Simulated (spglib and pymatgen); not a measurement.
Nd2CdAu2: a form to analyse

Data:

```
CELL_PARAMETERS angstrom
      8.05106     0.00000     0.00000
      0.00000     8.05106     0.00000
      0.00000     0.00000     3.90135
ATOMIC_POSITIONS crystal
  Nd 0.17165 0.67165 0.50000
  Nd 0.82835 0.32835 0.50000
  Nd 0.32835 0.17165 0.50000
  Nd 0.67165 0.82835 0.50000
  Cd 0.00000 0.00000 0.00000
  Cd 0.50000 0.50000 0.00000
  Au 0.62830 0.12830 0.00000
  Au 0.37170 0.87170 0.00000
  Au 0.87170 0.62830 0.00000
  Au 0.12830 0.37170 0.00000
```

Problem. Find the space group, the conventional cell and the occupied Wyckoff positions.

Solution. Tetragonal, point group 4/mmm, Pearson symbol tP10; the primitive cell holds 10 atoms. Sites, in one of the equivalent choices of origin:

Space group P4/mbm (No. 127); a = 8.051 Å, b = 8.051 Å, c = 3.901 Å, α = 90.00°, β = 90.00°, γ = 90.00°

| atom | site | symmetry | x | y | z |
|---|---|---|---|---|---|
| Nd | 4h | m.2m | 0.3284 | 0.1716 | 0.5000 |
| Cd | 2a | 4/m.. | 0.0000 | 0.0000 | 0.0000 |
| Au | 4g | m.2m | 0.1283 | 0.3717 | 0.0000 |

Coordinates from mp-1207149 of the Materials Project (computed, not measured). Worked out with spglib and pymatgen to 0.01 Å.
